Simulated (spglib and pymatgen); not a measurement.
Simulated powder pattern, Cu Kα, λ = 1.54184 Å (kinematic, ideal powder, no thermal factors, no anomalous dispersion; the 14 strongest lines at most, above 1 %, up to 2θ = 90°):

| 2θ (°) | I/Imax (%) |
|---|---|
| 25.94 | 35 |
| 26.17 | 20 |
| 32.93 | 45 |
| 33.75 | 100 |
| 33.93 | 31 |
| 39.05 | 26 |
| 39.89 | 44 |
| 40.36 | 60 |
| 47.81 | 11 |
| 53.35 | 17 |
| 57.05 | 17 |
| 65.24 | 20 |
| 68.54 | 13 |
| 72.73 | 14 |

**Question.** To which candidate does the pattern belong?
A) GaGePt6, I-42m (No. 121), a = b = 5.5211 Å, c = 7.9523 Å, α = β = γ = 90.00°
B) PrGaPt, Pnma (No. 62), a = 7.2519 Å, b = 4.5195 Å, c = 7.7142 Å, α = β = γ = 90.00°
C) PrBPt3, P4mm (No. 99), a = b = 4.0362 Å, c = 5.1024 Å, α = β = γ = 90.00°
D) PrInPt4, F-43m (No. 216), a = b = c = 7.6787 Å, α = β = γ = 90.00°

**Answer.** B, PrGaPt, Pnma (No. 62), a = 7.2519 Å, b = 4.5195 Å, c = 7.7142 Å, α = β = γ = 90.00°

Other candidates: GaGePt6, DFT-relaxed, Materials Project mp-1224823; PrBPt3, DFT-relaxed, Materials Project mp-11596; PrInPt4, DFT-relaxed, Materials Project mp-1077228.

Structure: Materials Project mp-1101824, relaxed with DFT. Worked out with spglib and pymatgen to 0.01 Å.
